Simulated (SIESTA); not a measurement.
# Worked example: self-consistent single point of Mg2Zn (P1, 6 atoms in the cell) in SIESTA

Level of theory: SIESTA with LDA PW92, numerical atomic orbitals DZP, PseudoDojo LDA standard norm-conserving potentials (rewritten from UPF to PSML).

Input:

```
# files in the folder: Mg.psml Zn.psml (PseudoDojo LDA standard)
SystemName  Mg2Zn
SystemLabel siesta

NumberOfAtoms                6
NumberOfSpecies              2
%block ChemicalSpeciesLabel
  1 12 Mg
  2 30 Zn
%endblock ChemicalSpeciesLabel
LatticeConstant              5.999642 Ang
%block LatticeVectors
     0.966854356   -0.255328568    0.000000000
     0.966854356    0.255328568    0.000000000
    -0.319316886    0.000000000    1.122323465
%endblock LatticeVectors
AtomicCoordinatesFormat      Bohr
%block AtomicCoordinatesAndAtomicSpecies
    14.781536356   -0.005879407    1.987013980  1
     3.524189002   -0.033927450   10.756108414  1
    20.533008158    0.094264468    2.813562221  1
    -2.212676008    0.004680946    9.912318415  1
     6.107237890   -0.061245996    6.036447592  2
    12.177094010    0.002110334    6.668170331  2
%endblock AtomicCoordinatesAndAtomicSpecies

XC.functional                LDA
XC.authors                   PW92
PAO.BasisSize                DZP
PAO.EnergyShift              0.01 Ry
MeshCutoff                   400 Ry
%block kgrid.MonkhorstPack
   11   0   0  0.0
    0  11   0  0.0
    0   0   5  0.0
%endblock kgrid.MonkhorstPack
OccupationFunction           MP
OccupationMPOrder            1
ElectronicTemperature        50.0 meV

MaxSCFIterations             150
SCF.Mixer.Method             Broyden
SCF.Mixer.Weight             0.25
SCF.Mixer.History            8
SCF.DM.Tolerance             1.0E-05
Diag.ParallelOverK           true
WriteForces                  true
```

Output (repeated stretches shortened):

```
reinit: Reading from file input.fdf

reinit: System Name: Mg2Zn
reinit: System Label: siesta

coor:   Atomic-coordinates input format  =     Cartesian coordinates
coor:                                            (in Bohr units)

siesta: Atomic coordinates (Bohr) and species
siesta:     14.78154  -0.00588   1.98701  1        1
siesta:      3.52419  -0.03393  10.75611  1        2
siesta:     20.53301   0.09426   2.81356  1        3
siesta:     -2.21268   0.00468   9.91232  1        4
siesta:      6.10724  -0.06125   6.03645  2        5
siesta:     12.17709   0.00211   6.66817  2        6

siesta: System type = bulk

initatomlists: Number of atoms, orbitals, and projectors:      6    74    68

siesta: ******************** Simulation parameters ****************************
redata: Spin configuration                          = none
redata: Time-Reversal Symmetry                      = T
redata: Number of Atomic Species                    =        2
redata: Mesh Cutoff                                 =   400.0000 Ry
redata: Net charge of the system                    =     0.0000 |e|
redata: Min. number of SCF Iter                     =        0
redata: Max. number of SCF Iter                     =      150
redata: SCF convergence failure will abort job
redata: SCF mix quantity                            = Hamiltonian
redata: Mix DM or H after convergence               =   F
redata: Recompute H after scf cycle                 =   F
redata: Mix DM in first SCF step                    =   T
redata: No kicks to SCF
redata: DM Mixing Weight for Kicks                  =     0.5000
redata: Require Harris convergence for SCF          =   F
redata: Harris energy tolerance for SCF             =     0.000100 eV
redata: Require DM convergence for SCF              =   T
redata: DM tolerance for SCF                        =     0.000010
redata: Require EDM convergence for SCF             =   F
redata: EDM tolerance for SCF                       =     0.001000 eV
redata: Require H convergence for SCF               =   T
redata: Hamiltonian tolerance for SCF               =     0.001000 eV
redata: Require (free) Energy convergence for SCF   =   F
redata: (free) Energy tolerance for SCF             =     0.000100 eV
redata: Using DFT-D3 dispersion                     =   F
redata: Using Saved Data (generic)                  =   F
redata: Method of Calculation                       = Diagonalization
redata: Electronic Temperature                      =   580.2259 K
redata: Number of TDED substeps                     =        3
redata: Dynamics option                             = Single-point calculation
redata: Save all siesta data in one NC              =   F
redata: ***********************************************************************

%block SCF.Mixers
  Broyden
%endblock SCF.Mixers

%block SCF.Mixer.Broyden
  # Mixing method
  method broyden

  # Mixing options
  weight 0.2500
  weight.linear 0.2500
  weight.prime 0.2500
  history 8
%endblock SCF.Mixer.Broyden

DM_history_depth set to one: no extrapolation allowed by default for geometry relaxation
Size of DM history Fstack: 1
Total number of electrons:    80.000000
Total ionic charge:    80.000000

* ProcessorY, Blocksize:    1  64

* Orbital distribution balance (max,min):    74    74

 Kpoints in:          330 . Kpoints trimmed:          303

siesta: k-grid: Number of k-points = 303
siesta: k-points from Monkhorst-Pack grid
siesta: k-cutoff (effective) =    16.851 Ang
siesta: k-point supercell and displacements
siesta: k-grid:    11     0     0      0.000
siesta: k-grid:     0    11     0      0.000
siesta: k-grid:     0     0     5      0.000

diag: Algorithm                                     = D&C
diag: Parallel over k                               =   F
diag: Use parallel 2D distribution                  =   F
diag: Parallel block-size                           = 64
diag: Parallel distribution                         =     1 x     1
diag: Used triangular part                          = Lower
diag: Absolute tolerance                            =  0.100E-15
diag: Orthogonalization factor                      =  0.100E-05
diag: Memory factor                                 =  1.0000

superc: Internal auxiliary supercell:     7 x     7 x     3  =     147
superc: Number of atoms, orbitals, and projectors:    882  10878   9996

                        Single-point calculation

superc: Internal auxiliary supercell:     7 x     7 x     3  =     147
superc: Number of atoms, orbitals, and projectors:    882  10878   9996

outcell: Unit cell vectors (Ang):
        5.800780   -1.531880    0.000000
        5.800780    1.531880    0.000000
       -1.915787    0.000000    6.733539

outcell: Cell vector modules (Ang)   :    5.999642    5.999642    7.000770
outcell: Cell angles (23,13,12) (deg):    105.3422    105.3422     29.5861
outcell: Cell volume (Ang**3)        :    119.6698
new_DM -- step:     1
Initializing Density Matrix...

Attempting to read DM from file... Failed...
DM filled with atomic data:

InitMesh: MESH = 72 x 72 x 150 = 777600
InitMesh: Mesh cutoff (required, used) =   400.000   460.256 Ry

stepf: Methfessel-Paxton step function
       Using Hermite-Gauss polynomials of order  1

        iscf     Eharris(eV)        E_KS(eV)     FreeEng(eV)     dDmax    Ef(eV) dHmax(eV)
   scf:    1   -17474.331087   -17703.139836   -17703.140403  2.428282 -0.702099 59.512250
   scf:    2   -17752.410604   -17798.438817   -17798.439025  2.801170 -2.314105 14.314096
   scf:    3   -17819.623813   -17813.024143   -17813.024132  1.205869 -2.153473  2.742478
   scf:    4   -17813.624072   -17813.469304   -17813.469223  0.217270 -2.116172  1.402515
   scf:    5   -17813.468972   -17813.477772   -17813.477716  0.054658 -2.171004  0.591982
   scf:    6   -17813.492333   -17813.489010   -17813.488934  0.032784 -2.192328  0.077415
   [... 4 lines left out ...]
   scf:   11   -17813.489157   -17813.489156   -17813.489079  0.000315 -2.197424  0.000929
   scf:   12   -17813.489156   -17813.489156   -17813.489079  0.000053 -2.197597  0.000556
   scf:   13   -17813.489156   -17813.489156   -17813.489079  0.000029 -2.197700  0.000346
   scf:   14   -17813.489156   -17813.489156   -17813.489079  0.000016 -2.197768  0.000213
   scf:   15   -17813.489156   -17813.489156   -17813.489079  0.000007 -2.197805  0.000180

SCF Convergence by DM+H criterion
max |DM_out - DM_in|         :     0.0000067018
max |H_out - H_in|      (eV) :     0.0001803063
SCF cycle converged after 15 iterations

Using DM_out to compute the final energy and forces

siesta: E_KS(eV) =           -17813.4892

siesta: E_KS - E_eggbox =    -17813.4892

siesta: Atomic forces (eV/Ang):
     1   -0.153844   -0.005926    0.037639
     2    0.165567    0.058755   -0.099057
     3    0.038126   -0.127924    0.147275
     4   -0.081642   -0.034539   -0.164250
     5   -0.294814    0.085469    0.099273
     6    0.326399    0.024803   -0.022087
   Tot   -0.000209    0.000639   -0.001206
   Max    0.326399
   Res    0.139813    sqrt( Sum f_i^2 / 3N )
   Max    0.326399    constrained

Stress tensor Voigt[x,y,z,yz,xz,xy] (kbar):       53.94       52.24       53.44       -0.89        0.40        0.44
(Free)E + p*V (eV/cell)   -17817.4632
Target enthalpy (eV/cell)   -17813.4891

siesta: Program's energy decomposition (eV):
siesta: Ebs     =     -3485.569205
siesta: Eions   =     20871.059310
siesta: Ena     =       883.389372
siesta: Ekin    =      8680.969652
siesta: Enl     =     -4581.450929
siesta: Eso     =         0.000000
siesta: Edftu   =         0.000000
siesta: DEna    =       106.120377
siesta: DUscf   =         7.315385
siesta: DUext   =         0.000000
siesta: Ex      =     -1877.656658
siesta: Ec      =      -161.117045
siesta: Exc     =     -2038.773703
siesta: Eharris =    -17813.489156
siesta: Etot    =    -17813.489156
siesta: FreeEng =    -17813.489079

siesta: Atomic forces (eV/Ang):
siesta:      1   -0.153844   -0.005926    0.037639
siesta:      2    0.165567    0.058755   -0.099057
siesta:      3    0.038126   -0.127924    0.147275
siesta:      4   -0.081642   -0.034539   -0.164250
siesta:      5   -0.294814    0.085469    0.099273
siesta:      6    0.326399    0.024803   -0.022087
siesta: ----------------------------------------
siesta:    Tot   -0.000209    0.000639   -0.001206

siesta: Stress tensor (static) (eV/Ang**3):
siesta:     0.033669    0.000273    0.000248
siesta:     0.000273    0.032604   -0.000554
siesta:     0.000248   -0.000553    0.033353

siesta: Cell volume =        119.669787 Ang**3

siesta: Pressure (static):
siesta:                Solid            Molecule  Units
siesta:          -0.00036169         -0.00035663  Ry/Bohr**3
siesta:          -0.03320882         -0.03274422  eV/Ang**3
siesta:         -53.20640080        -52.46203087  kBar
```

The run converged in 15 iterations.

The starting cell comes from a database of computed structures (which also holds hypothetical and non-ambient phases and stackings), without a prior relaxation at this level. Its atoms were displaced at random from the sites of space group no. 12. Values carry the incompleteness of an atom-centred basis. With a pressure of about -5 GPa the cell is away from its equilibrium volume at this level.

Cost on one core of a shared machine: roughly 2 min.
